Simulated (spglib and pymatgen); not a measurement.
**CeB2Rh3 in P6/mmm**

Space group P6/mmm (No. 191); a = b = 5.4954 Å, c = 3.0598 Å, α = β = 90.00°, γ = 120.00°

```tsv
atom	site	symmetry	x	y	z
Ce	1a	6/mmm	0.0000	0.0000	0.0000
B	2c	-6m2	0.3333	0.6667	0.0000
Rh	3g	mmm	0.5000	0.5000	0.5000
```

Problem. Generate every atomic position in the conventional cell.

Solution. 6 atoms, in fractional coordinates:

| atom | x | y | z |
|---|---|---|---|
| Ce | 0.0000 | 0.0000 | 0.0000 |
| B | 0.3333 | 0.6667 | 0.0000 |
| B | 0.6667 | 0.3333 | 0.0000 |
| Rh | 0.0000 | 0.5000 | 0.5000 |
| Rh | 0.5000 | 0.0000 | 0.5000 |
| Rh | 0.5000 | 0.5000 | 0.5000 |

Coordinates from mp-5757 of the Materials Project (computed, not measured). (spglib and pymatgen; tolerance 0.01 Å.)
